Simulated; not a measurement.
A run for the program: R-BLYP/def2-TZVPP on C5H12 (SMILES CC(C)(C)C).

Input for the program:
```yaml
crystal:
  periodic: [false, false, false]
  atoms:
    - {symbol: C, position_ang: [1.30982181, -0.03559297, -0.79639788]}
    - {symbol: C, position_ang: [0.00001542, -0.00000435, -0.00000201]}
    - {symbol: C, position_ang: [0.10588574, -0.94787685, 1.20059311]}
    - {symbol: C, position_ang: [-1.15833613, -0.44406132, -0.90118517]}
    - {symbol: C, position_ang: [-0.25736922, 1.42752772, 0.49698853]}
    - {symbol: H, position_ang: [2.15388761, 0.27540135, -0.17645248]}
    - {symbol: H, position_ang: [1.26243193, 0.63356386, -1.65865179]}
    - {symbol: H, position_ang: [1.51728842, -1.04300210, -1.16460959]}
    - {symbol: H, position_ang: [0.92455456, -0.65338699, 1.86131391]}
    - {symbol: H, position_ang: [-0.81627568, -0.94283321, 1.78633191]}
    - {symbol: H, position_ang: [0.29056047, -1.97407323, 0.87453917]}
    - {symbol: H, position_ang: [-1.00137486, -1.46086414, -1.26857453]}
    - {symbol: H, position_ang: [-1.25541542, 0.21436566, -1.76752700]}
    - {symbol: H, position_ang: [-2.10623143, -0.42612738, -0.35834724]}
    - {symbol: H, position_ang: [0.55537352, 1.77059145, 1.14138684]}
    - {symbol: H, position_ang: [-0.33915338, 2.12501072, -0.33986617]}
    - {symbol: H, position_ang: [-1.18566331, 1.48136180, 1.07046039]}
basis:
  gaussian:
    orbitals: def2-TZVPP
hamiltonian:
  xc: {name: BLYP}
scf: {lower_state_search: off}
```

The log:

```
WARN dft: RAYON_NUM_THREADS=2 ignored (pool sized by the plan → 2); use --threads N
Functional definition: BLYP
these checks for a lower state are left out or cut short: stability, starts, cluster_reference, orbital_swaps, neighbouring_geometries, increment
integrals: 0.29 GiB planned
1608 factors; their error is unknown
mean field: 2.28 GiB planned
mean field evaluation 1: about -5355.0591 eV, gradient 1.0e2 eV
mean field evaluation 2: about -5290.4102 eV, gradient 1.8e2 eV
mean field evaluation 4: about -5379.3409 eV, gradient 1.7e1 eV
mean field evaluation 8: about -5379.9565 eV, gradient 2.5e-1 eV
mean field evaluation 16: about -5379.9041 eV, gradient 7.4e-5 eV
mean field -5379.90405316 eV, -197.7078273238 hartree, gradient 3.0e-6 eV, S^2 0.000000; 0 other end points of the search recorded, 0 dependent functions left out
reference -5379.90447387 eV, -197.7078427845 hartree; 21, 21 occupied and 302, 302 virtual orbitals, 1608 factors
Total energy: -5379.90447387 eV, -197.7078427845 hartree
Checks for a lower state left out: stability, starts, cluster_reference, orbital_swaps, neighbouring_geometries, increment
```

The calculation finished and met its thresholds.

Cost: roughly 2.3 core-seconds.
